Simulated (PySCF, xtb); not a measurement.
Si(H)2(vinyl)2 (C4H8Si), SMILES C=C[SiH2]C=C. One conformer was computed; it need not be the lowest.

Harmonic wavenumbers (cm⁻¹) from xtb 6.7.1 with GFN2-xTB at its own minimum, in rising order: 40, 42, 147, 280, 297, 436, 486, 528, 591, 688, 695, 751, 775, 919, 919, 1008, 1008, 1029, 1030, 1273, 1277, 1423, 1424, 1667, 1673, 2206, 2214, 3018, 3019, 3067, 3068, 3097, 3098.

What does B3LYP-D3(BJ)/def2-SVP in PySCF give at its own minimum? (The exact figures need the calculation; the answer reports its results.)

70, 75, 185, 273, 295, 463, 525, 603, 673, 719, 769, 867, 941, 987, 988, 1016, 1017, 1041, 1044, 1276, 1277, 1420, 1421, 1666, 1669, 2202, 2205, 3109, 3109, 3122, 3123, 3200, 3200. Paired by order, the mean absolute difference is 43 cm⁻¹ and the zero-point energies are 61.7 and 63.7 kcal/mol.
